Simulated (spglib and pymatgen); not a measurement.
**Tb₂CdCu₂: one structure**

Tb₂CdCu₂: tetragonal, a = 7.4685 Å, b = 7.4685 Å, c = 3.7489 Å, α = 90.00°, β = 90.00°, γ = 90.00°.

Question: Compute d for (3 1 -2) and (013) and their interplanar angle.

Answer: d(3 1 -2) = 1.468 Å, d(013) = 1.232 Å, angle between normals 137.7°; both lie in the zone [5 -9 3].

Question: Give the spacings of the planes (2 1 -1) and (-2 1 1) and the angle between them.

Answer: d(2 1 -1) = 2.494 Å, d(-2 1 1) = 2.494 Å, angle between normals 141.0°; both lie in the zone [102].

Question: Compute d for (100) and (-2 3 2) and their interplanar angle.

Answer: d(100) = 7.469 Å, d(-2 3 2) = 1.390 Å, angle between normals 111.9°; both lie in the zone [0 -2 3].

Structure: Materials Project mp-1208521, relaxed with DFT. Worked out with spglib and pymatgen to 0.01 Å.
